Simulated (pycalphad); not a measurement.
An equivalent pycalphad script:

```python
from pycalphad import Database, equilibrium, calculate, variables as v
import numpy as np
db = Database('COST507.tdb')
comps = ['AL', 'CU', 'ZN', 'VA']
phases = ['ALCU_DELTA', 'ALCU_EPSILON', 'ALCU_ETA', 'ALCU_PRIME', 'ALCU_THETA', 'ALCU_ZETA', 'BCC_B2', 'CUZN_GAMMA', 'FCC_A1', 'GAMMA_D83', 'GAMMA_H', 'HCP_A3', 'HCP_ZN', 'LIQUID']
eq = equilibrium(db, comps, phases, {v.X('CU'): 0.0145, v.X('ZN'): 0.0095, v.T: np.arange(1100, 349, -25), v.P: 101325, v.N: 1}, output=['HM', 'SM'])
```

Source of the numbers: pycalphad with the COST 507 light-alloy database (1999); pressure 1 atm. These are 1990s assessments: newer ones move some temperatures and phases. Not assessed as a whole: an extrapolation from subsystems, which can miss ternary compounds. Phase fractions are per mole of atoms. Kinetics are ignored, which matters at the lower temperatures.

Results at three of the temperatures:

```
T = 1100.00 K, P = 101325 Pa, N = 1 mol of atoms
G = -52007 J/mol, H = 33709 J/mol, S = 77.92 J/(mol K)  (SER reference)
chemical potentials (J/mol): Al -50415, Cu -125587, Zn -103261
phase             fraction      x(Al)      x(Cu)      x(Zn)
LIQUID              1.0000     0.9760     0.0145     0.0095
```

```
T = 600.00 K, P = 101325 Pa, N = 1 mol of atoms
G = -20901 J/mol, H = 7487 J/mol, S = 47.31 J/(mol K)  (SER reference)
chemical potentials (J/mol): Al -20052, Cu -66140, Zn -39031
phase             fraction      x(Al)      x(Cu)      x(Zn)
FCC_A1              0.9647     0.9872     0.0029     0.0098
ALCU_THETA          0.0353     0.6694     0.3306       none
```

```
T = 400.00 K, P = 101325 Pa, N = 1 mol of atoms
G = -12493 J/mol, H = 2001 J/mol, S = 36.24 J/(mol K)  (SER reference)
chemical potentials (J/mol): Al -11742, Cu -58292, Zn -19821
phase             fraction      x(Al)      x(Cu)      x(Zn)
FCC_A1              0.9568     0.9900   9.43e-05     0.0099
ALCU_THETA          0.0432     0.6668     0.3332       none
```

Changes of the phase set, refined by bisection:

```json
[
 {"T (K)": "920.8", "phases above": "liquid", "phases below": "fcc + liquid"},
 {"T (K)": "846.1", "phases above": "fcc + liquid", "phases below": "fcc"},
 {"T (K)": "756.7", "phases above": "fcc", "phases below": "ALCU_THETA + fcc"}
]
```

Database names, with the compositions (at.%) that they take in these runs: ALCU_THETA: Al 67 Cu 32. FCC_A1 is fcc. An entry "none" or "no" means that the model of the phase leaves that element out.
